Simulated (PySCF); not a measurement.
Gas-phase reaction: 2 F2O = 4 F + O2

Method: PySCF energies plus ideal-gas RRHO corrections (1 bar). The comparison is the NASA 1993 polynomial table, which mixes measured and estimated data. † marks an energy on the PBE0/def2-TZVP geometry and frequencies; other levels use their own. Open shells (unrestricted): F (multiplicity 2), O2 (multiplicity 3); the rest are closed-shell singlets. Spin-orbit splitting is ignored; it lowers the true energy and changes the entropy of F. The table's entry may be an old estimate for F2O (not checked at source).

HF/def2-TZVP† gives ΔH°(298 K) = -469.2 kJ.

Question: What does PBE/def2-SVP give, and where does the table lie?

Answer: PBE/def2-SVP: 436.5 kJ. Table: 268.5 kJ.
